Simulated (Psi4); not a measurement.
ClO$_{3}$Re, singlet, geometry from GFN2-xTB (such geometries of metal compounds can be far from the true shape) (core potentials on Re); PBE/def2-SV(P) in Psi4.

Here is a job for Psi4.
```
memory 2 GB

molecule {
0 1
Re    0.16812656   -0.01347504   -0.11910118
O     1.15972568    1.26571270    0.26276853
O     0.90492451   -1.46700243    0.21226182
O    -0.32992847    0.06225496   -1.70391054
Cl   -1.55807447    0.12487682    1.10374294
}

set {
  basis def2-sv(p)
}

energy('pbe')
print_variables()
```

It wrote (shortened):

```
   => Loading Basis Set <=

    Name: DEF2-SV(P)
    Role: ORBITAL
    Keyword: BASIS

    !!!  WARNING: ECP capability is in beta. Please check occupations closely.  !!!

         ---------------------------------------------------------
                                   SCF
               by Justin Turney, Rob Parrish, Andy Simmonett
                          and Daniel G. A. Smith
                              RKS Reference
         ---------------------------------------------------------

  ==> Geometry <==

    Molecular point group: c1
    Full point group: C1

    Geometry (in Angstrom), charge = 0, multiplicity = 1:

       Center              X                  Y                   Z               Mass
    ------------   -----------------  -----------------  -----------------  -----------------
         RE           0.150732288975    -0.012080918719    -0.106779043197   186.955750100000
         O            1.142331408975     1.267106821281     0.275090666803    15.994914619570
         O            0.887530238975    -1.465608308719     0.224583956803    15.994914619570
         O           -0.347322741025     0.063649081281    -1.691588403197    15.994914619570
         CL          -1.575468741025     0.126270941281     1.116065076803    34.968852682000

  Running in c1 symmetry.

  Rotational constants: A =      0.13987  B =      0.07651  C =      0.07651 [cm^-1]
  Rotational constants: A =   4193.14722  B =   2293.57994  C =   2293.57994 [MHz]
  Nuclear repulsion =  285.660841118122107

  Charge       = 0
  Multiplicity = 1
  Electrons    = 56
  Nalpha       = 28
  Nbeta        = 28

  ==> Algorithm <==

  SCF Algorithm Type is DF.
  DIIS enabled.
  MOM disabled.
  Fractional occupation disabled.
  Guess Type is SAD.
  Energy threshold   = 1.00e-06
  Density threshold  = 1.00e-06
  Integral threshold = 1.00e-12

  ==> Primary Basis <==

  Basis Set: DEF2-SV(P)
    Blend: DEF2-SV(P)
    Number of shells: 37
    Number of basis functions: 85
    Number of Cartesian functions: 91
    Spherical Harmonics?: true
    Max angular momentum: 2

  Core potential: DEF2-SV(P)
    Number of shells: 4
    Number of ECP primitives: 10
    Number of ECP core electrons: 60
    Max angular momentum: 3

  ==> DFT Potential <==

   => LibXC <=

    Version 7.1.2
    S. Lehtola, C. Steigemann, M. J. T. Oliveira, and M. A. L. Marques,  SoftwareX 7, 1–5 (2018) (10.1016/j.softx.2017.11.002)

   => Composite Functional: PBE <=

    PBE GGA Exchange-Correlation Functional

    J.P. Perdew et. al., Phys. Rev. Lett., 77(18), 3865-3868, 1996

    Deriv               =              1
    GGA                 =           TRUE
    Meta                =          FALSE

    Exchange Hybrid     =          FALSE
    MP2 Hybrid          =          FALSE

   => Exchange Functionals <=

    1.0000     XC_GGA_X_PBE

   => Correlation Functionals <=

    1.0000     XC_GGA_C_PBE

   => LibXC Density Thresholds  <==

    XC_GGA_C_PBE:  1.00E-12
    XC_GGA_X_PBE:  1.00E-15

   => Molecular Quadrature <=

    Radial Scheme          =       TREUTLER
    Pruning Scheme         =           NONE
    Nuclear Scheme         =       TREUTLER

    Blocking Scheme        =         OCTREE
    BS radius alpha        =              1
    Pruning alpha          =              1
    Radial Points          =             75
    Spherical Points       =            302
    Total Points           =         108593
    Total Blocks           =            901
    Max Points             =            256
    Max Functions          =             82
    Weights Tolerance      =       1.00E-15

   => Loading Basis Set <=

    Name: (DEF2-SV(P) AUX)
    Role: JKFIT
    Keyword: DF_BASIS_SCF

  ==> Integral Setup <==

  SCF_SUBTYPE=INCORE selected. In-core MEM_DF algorithm will be used.
  Using in-core AOs.

  ==> MemDFJK: Density-Fitted J/K Matrices <==

    J tasked:                   Yes
    K tasked:                    No
    wK tasked:                   No
[...]
    Number of shells: 158
    Number of basis functions: 586
    Number of Cartesian functions: 775
    Spherical Harmonics?: true
    Max angular momentum: 6

  Minimum eigenvalue in the overlap matrix is 1.0610488890E-02.
  Reciprocal condition number of the overlap matrix is 2.4899669573E-03.
    Using symmetric orthogonalization.

  ==> Pre-Iterations <==

  SCF Guess: Superposition of Atomic Densities via on-the-fly atomic UHF (no occupation information).

 WARNING: Atomic UHF is not converging! Try casting from a smaller basis or call Rob at CCMST.
   -------------------------
    Irrep   Nso     Nmo
   -------------------------
     A         85      85
   -------------------------
    Total      85      85
   -------------------------

  ==> Iterations <==

                           Total Energy        Delta E     RMS |[F,P]|

   @DF-RKS iter SAD:  -762.79298892081101   -7.62793e+02   0.00000e+00
   @DF-RKS iter   1:  -761.99865779879769    7.94331e-01   2.23712e-02 ADIIS/DIIS
   @DF-RKS iter   2:  -750.01260250660857    1.19861e+01   5.45054e-02 ADIIS/DIIS
   @DF-RKS iter   3:  -762.79682921752135   -1.27842e+01   1.54546e-02 ADIIS/DIIS
   @DF-RKS iter   4:  -763.16851434010505   -3.71685e-01   1.08600e-02 ADIIS/DIIS
   @DF-RKS iter   5:  -763.31306221448722   -1.44548e-01   9.68814e-03 ADIIS/DIIS
   @DF-RKS iter   6:  -763.56379076026485   -2.50729e-01   2.59602e-03 ADIIS/DIIS
   @DF-RKS iter   7:  -763.58279105162615   -1.90003e-02   6.32041e-04 ADIIS/DIIS
   @DF-RKS iter   8:  -763.58234297012643    4.48081e-04   7.42719e-04 ADIIS/DIIS
   @DF-RKS iter   9:  -763.58380219004209   -1.45922e-03   2.28900e-04 ADIIS/DIIS
   @DF-RKS iter  10:  -763.58395383548873   -1.51645e-04   4.93012e-05 DIIS
   @DF-RKS iter  11:  -763.58395985643381   -6.02095e-06   1.75438e-05 DIIS
   @DF-RKS iter  12:  -763.58396072685105   -8.70417e-07   2.15116e-06 DIIS
   @DF-RKS iter  13:  -763.58396074678819   -1.99371e-08   5.04069e-07 DIIS
  Energy and wave function converged.

  ==> Post-Iterations <==

   Electrons on quadrature grid:
      Ntotal   =   56.0000084702 ; deviation = 8.470e-06

    Orbital Energies [Eh]
    ---------------------

    Doubly Occupied:

[...]
      28A     -0.308250

    Virtual:

[...]
    Final Occupation by Irrep:
              A
    DOCC [    28 ]
    NA   [    28 ]
    NB   [    28 ]

  @DF-RKS Final Energy:  -763.58396074678819

   => Energetics <=

    Nuclear Repulsion Energy =            285.6608411181221072
    One-Electron Energy =               -1645.4468345586162741
    Two-Electron Energy =                 658.3626547648966607
    DFT Exchange-Correlation Energy =     -62.1606220711906801
    Empirical Dispersion Energy =           0.0000000000000000
    VV10 Nonlocal Energy =                  0.0000000000000000
    Total Energy =                       -763.5839607467881933

Computation Completed

Properties will be evaluated at   0.000000,   0.000000,   0.000000 [a0]

Properties computed using the SCF density matrix

 Multipole Moments:

 ------------------------------------------------------------------------------------
     Multipole            Electronic (a.u.)      Nuclear  (a.u.)        Total (a.u.)
 ------------------------------------------------------------------------------------

 L = 1.  Multiply by 2.5417464519 to convert [e a0] to [Debye]
 Dipole X            :         20.3610315          -20.9035325           -0.5425010
 Dipole Y            :         -1.6319168            1.6753801            0.0434634
 Dipole Z            :        -14.4237760           14.8081026            0.3843266
 Magnitude           :                                                    0.6662607

 ------------------------------------------------------------------------------------

  Variable Map:
  ----------------------------------------------------------------------------
[...]
  Array Variable Map:
  ----------------------------------------------------------------------------
[...]
[...]
```
